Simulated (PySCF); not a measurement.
Gas-phase reaction: 2 H₂SiNH + 5 Si ⇌ 2 Si₂N + 3 SiH₂

Method: PySCF energies plus ideal-gas RRHO corrections (1 bar). † marks an energy on the PBE0/def2-TZVP geometry and frequencies; other levels use their own. 6-31G* has spherical d functions here. Open shells (unrestricted): Si (multiplicity 3, electronic degeneracy 9), Si₂N (multiplicity 2, electronic degeneracy 4); the rest are closed-shell singlets. Spin-orbit splitting is ignored; it lowers the true energy and changes the entropy of Si, Si₂N. B3LYP is the form with VWN-RPA correlation. H₂SiNH: computed as isolated molecules; such fragments, hydroxides, amides, oligomers or adducts are transient or little studied in the gas. The harmonic model lacks anharmonicity and excited electronic states, which grow with temperature; levels with a mode under 35 cm⁻¹ are left out.

ΔH° and ΔS° at 298 K: B3LYP/6-31G* -1014 kJ, -199 J/K; B3LYP/def2-TZVP† -1023 kJ, -193 J/K; BLYP/def2-TZVP† -1047 kJ, -193 J/K; PBE/def2-SVP -1025 kJ, -194 J/K; PBE/def2-TZVP† -1019 kJ, -193 J/K; PBE0/def2-SVP† -973 kJ, -193 J/K.

**Question.** With the heat capacities included, give log10 K (1 bar) at 600, 1000, 1200, 1600, 1800 K from B3LYP/6-31G*, B3LYP/def2-TZVP†, BLYP/def2-TZVP†, PBE/def2-SVP, PBE/def2-TZVP†, PBE0/def2-SVP†.

**Answer.** 
| T (K) | B3LYP/6-31G* | B3LYP/def2-TZVP† | BLYP/def2-TZVP† | PBE/def2-SVP | PBE/def2-TZVP† | PBE0/def2-SVP† |
|---|---|---|---|---|---|---|
| 600 | 77.9 | 78.9 | 81.0 | 79.0 | 78.6 | 74.5 |
| 1000 | 42.4 | 43.1 | 44.4 | 43.2 | 42.9 | 40.5 |
| 1200 | 33.5 | 34.2 | 35.2 | 34.2 | 34.0 | 32.0 |
| 1600 | 22.4 | 22.9 | 23.7 | 22.9 | 22.8 | 21.3 |
| 1800 | 18.6 | 19.2 | 19.9 | 19.2 | 19.1 | 17.7 |
